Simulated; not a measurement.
A run for the program: U-B3LYP/cc-pV(T+d)Z on AlF, a point of a bond scan (R = 3.343 Å). Files ending in .json are basis or fitting sets from the Basis Set Exchange.

Input for the program:
```yaml
crystal:
  periodic: [false, false, false]
  atoms:
    - {symbol: Al, position_ang: [-0.00000000, -0.00000000, -0.68383978]}
    - {symbol: F, position_ang: [0.00000000, 0.00000000, 2.65937690]}
basis:
  gaussian:
    orbitals: cc-pV_T+d_Z.json
hamiltonian:
  xc: {name: B3LYP}
magnetization: {spin_polarized: true, initial_magnetization: 0}
```

The log:

```
WARN dft: RAYON_NUM_THREADS=1 ignored (pool sized by the plan → 1); use --threads N
Functional definition: B3LYP
integrals: 0.01 GiB planned
457 factors; their error is unknown
mean field: 0.16 GiB planned
mean field evaluation 1: about -9307.3312 eV, gradient 3.8e1 eV
mean field evaluation 2: about -8975.3638 eV, gradient 1.2e2 eV
mean field evaluation 4: about -9310.3191 eV, gradient 2.3e1 eV
mean field evaluation 8: about -9310.3192 eV, gradient 2.3e1 eV
mean field evaluation 16: about -9312.6567 eV, gradient 5.7e-6 eV
mean field evaluation 32: about -9312.6567 eV, gradient 4.9e-5 eV
mean field -9312.65669644 eV, -342.2338212486 hartree, gradient 4.4e-6 eV, S^2 0.007600; 4 other end points of the search recorded, 0 dependent functions left out
reference -9312.65685965 eV, -342.2338272468 hartree; 11, 11 occupied and 58, 58 virtual orbitals, 457 factors
Total energy: -9312.65685965 eV, -342.2338272468 hartree
```

The calculation finished and met its thresholds.

Cost: very roughly 2.1 core-seconds.
